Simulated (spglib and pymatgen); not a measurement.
**Pr3IrO7 structure problem**

```yaml
crystal:
  lattice:
    - [5.55311, -3.71980, 0.00000]
    - [5.55311, 3.71980, 0.00000]
    - [0.00000, 0.00000, 7.57393]
  atoms:
    - { symbol: Pr, position: [0.00000, 0.00000, 0.00000] }
    - { symbol: Pr, position: [0.00000, 0.00000, 0.50000] }
    - { symbol: Pr, position: [0.08965, 0.46933, 0.75000] }
    - { symbol: Pr, position: [0.91035, 0.53067, 0.25000] }
    - { symbol: Pr, position: [0.46933, 0.08965, 0.25000] }
    - { symbol: Pr, position: [0.53067, 0.91035, 0.75000] }
    - { symbol: Ir, position: [0.50000, 0.50000, 0.00000] }
    - { symbol: Ir, position: [0.50000, 0.50000, 0.50000] }
    - { symbol: O, position: [0.40686, 0.59314, 0.75000] }
    - { symbol: O, position: [0.59314, 0.40686, 0.25000] }
    - { symbol: O, position: [0.89627, 0.84177, 0.75000] }
    - { symbol: O, position: [0.10373, 0.15823, 0.25000] }
    - { symbol: O, position: [0.84177, 0.89627, 0.25000] }
    - { symbol: O, position: [0.15823, 0.10373, 0.75000] }
    - { symbol: O, position: [0.80881, 0.44327, 0.95830] }
    - { symbol: O, position: [0.19119, 0.55673, 0.04170] }
    - { symbol: O, position: [0.19119, 0.55673, 0.45830] }
    - { symbol: O, position: [0.80881, 0.44327, 0.54170] }
    - { symbol: O, position: [0.44327, 0.80881, 0.04170] }
    - { symbol: O, position: [0.55673, 0.19119, 0.95830] }
    - { symbol: O, position: [0.55673, 0.19119, 0.54170] }
    - { symbol: O, position: [0.44327, 0.80881, 0.45830] }
```

Give the reciprocal lattice vectors (with 2π) and the volume of the Brillouin zone.

rows in 1/Å:
```
 0.5657  -0.8446   0.0000
 0.5657   0.8446   0.0000
 0.0000   0.0000   0.8296
```

Zone volume 0.7927 Å⁻³.

How many irreducible k-points remain of a Γ-centred 7×7×6 mesh, with time reversal?

64 of 294.

Structure: Materials Project mp-5322, relaxed with DFT. Analysis: spglib and pymatgen, 0.01 Å.
